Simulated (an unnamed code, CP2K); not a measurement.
A CP2K input for a self-consistent single point of Ti2H (P1, 6 atoms in the cell) (DFT PBEsol, GPW, DZVP-MOLOPT-SR-GTH basis, GTH-PBE potentials (GTH_POTENTIALS)):

```
&GLOBAL
  PROJECT ti2h
  RUN_TYPE ENERGY_FORCE
  PRINT_LEVEL MEDIUM
&END GLOBAL
&FORCE_EVAL
  METHOD Quickstep
  STRESS_TENSOR ANALYTICAL
  &DFT
    BASIS_SET_FILE_NAME BASIS_MOLOPT
    POTENTIAL_FILE_NAME GTH_POTENTIALS
    &QS
      METHOD GPW
      EPS_DEFAULT 1E-10
    &END QS
    &MGRID
      CUTOFF 600
      REL_CUTOFF 50
      NGRIDS 5
    &END MGRID
    &SCF
      SCF_GUESS ATOMIC
      EPS_SCF 1E-6
      MAX_SCF 100
      ADDED_MOS 9
      &DIAGONALIZATION
        ALGORITHM STANDARD
      &END DIAGONALIZATION
      &MIXING
        METHOD BROYDEN_MIXING
        ALPHA 0.3
        NBUFFER 8
        BETA 1
      &END MIXING
      &SMEAR ON
        METHOD FERMI_DIRAC
        ELECTRONIC_TEMPERATURE [K] 1160.45
      &END SMEAR
    &END SCF
    &KPOINTS
      SCHEME MONKHORST-PACK 5 5 5
    &END KPOINTS
    &XC
      &XC_FUNCTIONAL
        &PBE
          PARAMETRIZATION PBESOL
        &END PBE
      &END XC_FUNCTIONAL
    &END XC
    &PRINT
      &MO
        EIGENVALUES T
        OCCUPATION_NUMBERS T
        NDIGITS 8
        FILENAME mo
        &EACH
          QS_SCF 0
        &END EACH
        ADD_LAST NUMERIC
      &END MO
      &MULLIKEN ON
      &END MULLIKEN
    &END PRINT
  &END DFT
  &SUBSYS
    &CELL
      ABC 4.22920000 4.22920000 4.22920000
      ALPHA_BETA_GAMMA 90.00000000 90.00000000 90.00000000
      PERIODIC XYZ
    &END CELL
    &COORD
      Ti       1.07843754     3.16546739     1.07520220
      Ti       3.16221936     3.18033725     3.15854419
      Ti       3.14515877     1.07755364     1.06567805
      Ti       1.05260559     1.06299673     3.16166957
      H        0.00828923     0.00987095    -0.01677724
      H        2.12629374     2.07676981     2.12868747
    &END COORD
    &KIND Ti
      BASIS_SET DZVP-MOLOPT-SR-GTH-q12
      POTENTIAL GTH-PBE-q12
    &END KIND
    &KIND H
      BASIS_SET DZVP-MOLOPT-SR-GTH-q1
      POTENTIAL GTH-PBE-q1
    &END KIND
  &END SUBSYS
  &PRINT
    &FORCES ON
    &END FORCES
    &STRESS_TENSOR ON
    &END STRESS_TENSOR
  &END PRINT
&END FORCE_EVAL
```

Write the same calculation as an input for the unnamed code.

This is the input that was run; spellings and numerical settings could be chosen otherwise.

Input for the unnamed code:
```yaml
crystal:
  lattice:
    - [4.229200, 0.000000, 0.000000]
    - [0.000000, 4.229200, 0.000000]
    - [0.000000, 0.000000, 4.229200]
  atoms:
    - { symbol: Ti, position_ang: [1.078438, 3.165467, 1.075202] }
    - { symbol: Ti, position_ang: [3.162219, 3.180337, 3.158544] }
    - { symbol: Ti, position_ang: [3.145159, 1.077554, 1.065678] }
    - { symbol: Ti, position_ang: [1.052606, 1.062997, 3.161670] }
    - { symbol: H, position_ang: [0.008289, 0.009871, -0.016777] }
    - { symbol: H, position_ang: [2.126294, 2.076770, 2.128687] }
basis:
  ecutwfc: 420.0
kpoints:
  mp_grid: { grid: [5, 5, 5] }
hamiltonian:
  xc: pbesol
  pseudopotentials: { paw: { folder: ./paw }, kind: paw }
scf:
  occupations: { method: fermi_dirac, width: 0.1 }
output:
  forces: true
  eigenvalues: true
  stress: true
```

Basis settings and potentials, where a program has them, do not carry over. This input uses DFT, PBEsol, plane waves, PAW files made with PBE.

The starting cell comes from a database of computed structures (which also holds hypothetical and non-ambient phases and stackings), without a prior relaxation at this level. Its atoms were displaced at random from the sites of space group no. 224.
